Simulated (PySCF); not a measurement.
Gas-phase reaction: 2 Sn(OH)₂ + 2 O₃ = Sn₂O₂ + 4 HO₂

Energies from PySCF (xtb for GFN2), thermal terms from the rigid-rotor harmonic-oscillator model, ideal gas at 1 bar. † marks an energy on the PBE0/def2-TZVP geometry and frequencies; other levels use their own. MP2 freezes the core. Open shells (unrestricted): HO₂ (multiplicity 2); the rest are closed-shell singlets. GFN2 has no spin-polarisation term. Sn: scalar-relativistic def2 core potential, no spin-orbit coupling. Sn(OH)₂, Sn₂O₂: computed as isolated molecules; such fragments, hydroxides, amides, oligomers or adducts are transient or little studied in the gas. MP2 isn't extrapolated to the basis-set limit; its ΔH°(298 K) is 360.1 kJ in def2-SVP and 422.8 kJ in def2-TZVPP. The harmonic model lacks anharmonicity and excited electronic states, which grow with temperature; levels with a mode under 35 cm⁻¹ are left out. Strong static correlation: O₃. Internal rotation in Sn(OH)₂ is treated as a harmonic vibration of one conformer, which makes the entropy rough.

```json
[
 {"level": "GFN2-xTB", "ΔE electronic, kJ": "614", "ΔH°(298 K), kJ": "609", "ΔS°(298 K), J/K": "154", "ΔG°(600 K), kJ": "520"},
 {"level": "HF/def2-TZVP†", "ΔE electronic, kJ": "-279", "ΔH°(298 K), kJ": "-282", "ΔS°(298 K), J/K": "164", "ΔG°(600 K), kJ": "-378"},
 {"level": "MP2/def2-SVP†", "ΔE electronic, kJ": "363", "ΔH°(298 K), kJ": "360", "ΔS°(298 K), J/K": "164", "ΔG°(600 K), kJ": "264"},
 {"level": "PBE/def2-TZVP†", "ΔE electronic, kJ": "282", "ΔH°(298 K), kJ": "279", "ΔS°(298 K), J/K": "164", "ΔG°(600 K), kJ": "182"},
 {"level": "PBE0/def2-QZVP†", "ΔE electronic, kJ": "174", "ΔH°(298 K), kJ": "171", "ΔS°(298 K), J/K": "164", "ΔG°(600 K), kJ": "75"},
 {"level": "PBE0/def2-TZVP", "ΔE electronic, kJ": "171", "ΔH°(298 K), kJ": "168", "ΔS°(298 K), J/K": "164", "ΔG°(600 K), kJ": "72"},
 {"level": "LDA/def2-TZVP†", "ΔE electronic, kJ": "366", "ΔH°(298 K), kJ": "363", "ΔS°(298 K), J/K": "164", "ΔG°(600 K), kJ": "267"},
 {"level": "ωB97M-V/def2-TZVP†", "ΔE electronic, kJ": "176", "ΔH°(298 K), kJ": "173", "ΔS°(298 K), J/K": "164", "ΔG°(600 K), kJ": "77"}
]
```
ΔH° is lowest at HF/def2-TZVP† and highest at GFN2-xTB. No reference value is set beside these.
